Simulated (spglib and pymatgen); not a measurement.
KHfPdF₇: a form to analyse

This cell was written in a non-standard basis with a shifted origin.

```
KHfPdF7
1.0
    0.00000     7.90133     6.27702
  -11.40967    -7.90133     6.27702
   11.40967     7.90133     0.00000
F Hf K Pd
28 4 4 4
Direct
  0.11557   0.99908   0.18165
  0.78560   0.03232   0.35335
  0.20685   0.53800   0.72057
  0.04736   0.77056   0.80413
  0.57306   0.46852   0.50209
  0.54736   0.99422   0.52779
  0.38526   0.74264   0.62266
  0.94770   0.28390   0.25848
  0.61557   0.62928   0.31185
  0.75990   0.55802   0.37905
  0.29070   0.44090   0.91548
  0.88526   0.34634   0.72636
  0.49714   0.93261   0.27925
  0.28560   0.25598   0.07701
  0.44770   0.68020   0.15478
  0.21739   0.02746   0.69949
  0.54226   0.18934   0.06936
  0.33582   0.09393   0.10189
  0.25990   0.78168   0.10271
  0.62611   0.11874   0.29077
  0.07306   0.24486   0.77843
  0.12611   0.48854   0.16057
  0.79070   0.83720   0.81178
  0.99714   0.93261   0.77925
  0.83582   0.09393   0.60189
  0.04226   0.58564   0.96566
  0.71739   0.39726   0.56929
  0.70685   0.90780   0.59037
  0.82315   0.10660   0.12723
  0.50981   0.91994   0.75391
  0.32315   0.10660   0.62723
  0.00981   0.91994   0.25391
  0.91648   0.53744   0.71474
  0.91648   0.03744   0.71474
  0.41648   0.98910   0.16640
  0.41648   0.48910   0.16640
  0.81839   0.61136   0.13675
  0.31839   0.61136   0.63675
  0.51457   0.41518   0.74439
  0.01457   0.41518   0.24439
```

Problem. Determine the space group and list the independent atoms.

Solution. Orthorhombic, point group mmm, Pearson symbol oP40; the primitive cell holds 40 atoms. Sites, in one of the equivalent choices of origin:

Space group Pnna (No. 52); a = 11.4097 Å, b = 7.9013 Å, c = 6.2770 Å, α = β = γ = 90.00°

| atom | site | symmetry | x | y | z |
|---|---|---|---|---|---|
| K | 4c | ..2 | 0.2500 | 0.0000 | 0.7258 |
| Hf | 4d | 2.. | 0.4067 | 0.2500 | 0.2500 |
| Pd | 4d | 2.. | 0.0981 | 0.2500 | 0.2500 |
| F | 8e | 1 | 0.9527 | 0.1715 | 0.0519 |
| F | 4d | 2.. | 0.5807 | 0.2500 | 0.2500 |
| F | 8e | 1 | 0.2553 | 0.2044 | 0.0651 |
| F | 8e | 1 | 0.1063 | 0.5129 | 0.1382 |

Coordinates from mp-17429 of the Materials Project (computed, not measured). By spglib and pymatgen, symprec 0.01 Å.
